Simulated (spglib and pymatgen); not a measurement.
Space group P6₃mc (No. 186); a = b = 3.8698 Å, c = 9.8098 Å, α = β = 90.00°, γ = 120.00°

```csv
atom,site,symmetry,x,y,z
Ca,2b,3m.,0.3333,0.6667,0.0001
H,2a,3m.,0.0000,0.0000,0.1669
Cl,2b,3m.,0.3333,0.6667,0.3167
O,2a,3m.,0.0000,0.0000,0.0681
```

The cell is strained by +3 % along [100]; perpendicular directions and fractional coordinates are kept.

Problem. What space group results, and how do the sites split?

Solution. Orthorhombic, point group mm2 (order 4, from 12), Pearson symbol oS16. Sites in one of the equivalent settings:

Space group Cmc2₁ (No. 36); a = 3.9859 Å, b = 6.7028 Å, c = 9.8098 Å, α = β = γ = 90.00°

```csv
atom,site,symmetry,x,y,z
Ca,4a,m..,0.0000,0.3333,0.4999
H,4a,m..,0.0000,0.0000,0.3331
Cl,4a,m..,0.0000,0.3333,0.1833
O,4a,m..,0.0000,0.0000,0.4319
```

Coordinates from mp-642725 of the Materials Project (computed, not measured). Worked out with spglib and pymatgen to 0.01 Å.
